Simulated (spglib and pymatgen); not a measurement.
MnCu₂SnS₄ in I-42m

Space group I-42m (No. 121); a = b = 5.5063 Å, c = 10.8352 Å, α = β = γ = 90.00°

```
atom  site  symmetry       x       y       z
----  ----  --------  ------  ------  ------
Mn      2a      -42m  0.0000  0.0000  0.0000
Cu      4d      -4..  0.0000  0.5000  0.2500
Sn      2b      -42m  0.0000  0.0000  0.5000
S       8i       ..m  0.2554  0.2554  0.3654
```

Task: Decompose the zone-centre vibrations into irreducible representations and say which are IR or Raman active.

Result: Point group -42m, 8 atoms in the primitive cell, 24 modes. Γ = 2A1 + A2 + 2B1 + 5B2 + 7E. Acoustic: B2 + E. IR active: 4B2 + 6E. Raman active: 2A1 + 2B1 + 4B2 + 6E. Silent: A2. (Labels as in phonopy's character tables, standard setting.)

Coordinates from mp-19722 of the Materials Project (computed, not measured). Worked out with spglib and pymatgen to 0.01 Å.
